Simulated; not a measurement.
Substrate model: Si(100) 2x1 dimer surface, one row of 4 dimers, 5 layers, bottom layer H-capped and fixed, every top atom capped by F; cell 7.7 x 15.3 Å; one F removed; about 5 Å thick over the host's atoms, 24 atoms held; the lower dihydride is canted and the layers over it are shifted sideways by a few tenths of an Å, alike in all states. Level of theory: PBE-D3(BJ) (plane waves to 420 eV, PAW). k mesh 2 x 1 x 1. The slab states are spin-polarised. Slab thickness, cell and mesh are as stated and are not converged limits. All energies are electronic energies at 0 K, without vibrations.

Step: F moves into the neighbouring vacancy of the F layer (interdimer, along the row). Start, atoms near the reaction:

```
atom    x (Å)   y (Å)  z (Å)
------  -----  ------  -----
Si(1)   1.670   4.486  7.598
Si(3)   4.094   4.487  7.597
Si(6)   4.723   2.569  6.390
Si(7)   4.725   6.405  6.391
F(31)   4.656   4.468  9.118
Si(32)  1.674   8.322  7.584
Si(34)  4.066   8.323  7.548
Si(38)  4.730  10.239  6.390
```

An image on its path:

```
atom    x (Å)   y (Å)  z (Å)
------  -----  ------  -----
Si(1)   1.664   4.489  7.571
Si(3)   4.057   4.495  7.525
Si(6)   4.728   2.555  6.413
Si(7)   4.684   6.346  6.256
F(31)   4.425   7.694  9.072
Si(32)  1.612   8.295  7.559
Si(34)  4.014   8.153  7.567
Si(38)  4.736  10.163  6.504
```

Q: Which atoms feel the largest forces, and does the image come before the top or after it?

A: 
```tsv
atom	Fx	Fy	Fz (eV/Å)
F(31)	0.15	0.42	0.11
Si(34)	0.02	0.08	0.00
Si(7)	0.01	0.00	0.08
```
The image lies after the top, +0.17 eV over the start.
